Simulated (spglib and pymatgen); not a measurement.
Given:

```
Ba2CdReO6
1.0
    0.00000     4.22856     4.22856
    4.22856     0.00000     4.22856
    4.22856     4.22856     0.00000
Ba Cd Re O
2 1 1 6
Direct
  0.75000   0.75000   0.75000
  0.25000   0.25000   0.25000
  0.00000   0.00000   0.00000
  0.50000   0.50000   0.50000
  0.27049   0.27049   0.72951
  0.72951   0.72951   0.27049
  0.72951   0.27049   0.27049
  0.27049   0.72951   0.72951
  0.27049   0.72951   0.27049
  0.72951   0.27049   0.72951
```

Question: Reduce this cell to its standard setting and name the space group.

Answer: Cubic, point group m-3m, Pearson symbol cF40; the primitive cell holds 10 atoms. Sites, in one of the equivalent choices of origin:

Space group Fm-3m (No. 225); a = 8.457 Å, b = 8.457 Å, c = 8.457 Å, α = 90.00°, β = 90.00°, γ = 90.00°

```json
[
 {"atom": "Ba", "site": "8c", "symmetry": "-43m", "x": "0.2500", "y": "0.2500", "z": "0.2500"},
 {"atom": "Cd", "site": "4a", "symmetry": "m-3m", "x": "0.0000", "y": "0.0000", "z": "0.0000"},
 {"atom": "Re", "site": "4b", "symmetry": "m-3m", "x": "0.5000", "y": "0.5000", "z": "0.5000"},
 {"atom": "O", "site": "24e", "symmetry": "4m.m", "x": "0.0000", "y": "0.0000", "z": "0.2705"}
]
```

The structure is the DFT-relaxed one (GGA, GGA+U or r2SCAN) of Materials Project entry mp-551702. By spglib and pymatgen, symprec 0.01 Å.
